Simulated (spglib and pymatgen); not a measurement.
NaFeO2: orthorhombic, a = 5.7935 Å, b = 7.2628 Å, c = 5.4355 Å, α = 90.00°, β = 90.00°, γ = 90.00°.

### Question
Give the spacings of the planes (-1 2 -1) and (113) and the angle between them.

### Answer
d(-1 2 -1) = 2.678 Å, d(113) = 1.682 Å, angle between normals 114.9°; both lie in the zone [7 2 -3].

### Question
Compute d for (2 1 -2) and (121) and their interplanar angle.

### Answer
d(2 1 -2) = 1.912 Å, d(121) = 2.678 Å, angle between normals 81.2°; both lie in the zone [5 -4 3].

### Question
Give the spacings of the planes (-1 3 -2) and (230) and the angle between them.

### Answer
d(-1 3 -2) = 1.726 Å, d(230) = 1.858 Å, angle between normals 69.1°; both lie in the zone [6 -4 -9].

Structure: Materials Project mp-21060, relaxed with DFT. By spglib and pymatgen, symprec 0.01 Å.
